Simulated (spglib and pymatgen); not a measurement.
# Sc₃Si₃Pt in Pnma

Space group Pnma (No. 62); a = 11.705 Å, b = 4.036 Å, c = 10.219 Å, α = 90.00°, β = 90.00°, γ = 90.00°

```tsv
atom	site	symmetry	x	y	z
Sc	4c	.m.	0.4787	0.2500	0.3763
Sc	4c	.m.	0.4008	0.2500	0.0800
Sc	4c	.m.	0.1989	0.2500	0.3418
Si	4c	.m.	0.1754	0.2500	0.9838
Si	4c	.m.	0.1560	0.2500	0.7532
Si	4c	.m.	0.0427	0.7500	0.3107
Pt	4c	.m.	0.1786	0.7500	0.1136
```

Problem. Do the factor-group analysis of the Γ-point phonons.

Solution. Point group mmm, 28 atoms in the primitive cell, 84 modes. Γ = 14Ag + 7B1g + 14B2g + 7B3g + 7Au + 14B1u + 7B2u + 14B3u. Acoustic: B1u + B2u + B3u. IR active: 13B1u + 6B2u + 13B3u. Raman active: 14Ag + 7B1g + 14B2g + 7B3g. Silent: 7Au. (Labels as in phonopy's character tables, standard setting.)

Structure: Materials Project mp-1194390, relaxed with DFT. Worked out with spglib and pymatgen to 0.01 Å.
